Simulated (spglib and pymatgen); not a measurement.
Space group P6₃/mmc (No. 194); a = 8.7834 Å, b = 8.7834 Å, c = 9.5267 Å, α = 90.00°, β = 90.00°, γ = 120.00°

| atom | site | symmetry | x | y | z |
|---|---|---|---|---|---|
| Y | 6h | mm2 | 0.1931 | 0.3862 | 0.2500 |
| Al | 4f | 3m. | 0.3333 | 0.6667 | 0.0105 |
| Al | 12k | .m. | 0.3263 | 0.1632 | 0.0747 |
| Al | 6h | mm2 | 0.5612 | 0.1224 | 0.2500 |
| Al | 2b | -6m2 | 0.0000 | 0.0000 | 0.2500 |
| Os | 6g | .2/m. | 0.5000 | 0.5000 | 0.5000 |
| Os | 2a | -3m. | 0.0000 | 0.0000 | 0.0000 |

**Question.** How many optical modes are there at Γ, of which symmetry, and which show in IR and Raman spectra?

**Answer.** Point group 6/mmm, 38 atoms in the primitive cell, 114 modes. Γ = 5A1g + 3A2g + 6B1g + B2g + 6E1g + 9E2g + 2A1u + 9A2u + 4B1u + 8B2u + 13E1u + 10E2u. Acoustic: A2u + E1u. IR active: 8A2u + 12E1u. Raman active: 5A1g + 6E1g + 9E2g. Silent: 3A2g + 6B1g + B2g + 2A1u + 4B1u + 8B2u + 10E2u. (Labels as in phonopy's character tables, standard setting.)

**Question.** Which tensor components does the point group allow?

**Answer.** 
| Item | Result |
|---|---|
| Point group | 6/mmm |
| Centre of inversion | yes |
| Chiral (Sohncke) group | no |
| Spontaneous polarisation | forbidden |
| Dielectric tensor | 2 independent; non-zero ε11, ε22, ε33 |
| Piezoelectric tensor | all zero |
| Elastic tensor | 5 independent; non-zero C11, C12, C13, C22, C23, C33, C44, C55, C66 |

(Cartesian frame: a along x, b in the xy plane; Voigt indices.)

Coordinates from mp-1207814 of the Materials Project (computed, not measured). (spglib and pymatgen; tolerance 0.01 Å.)
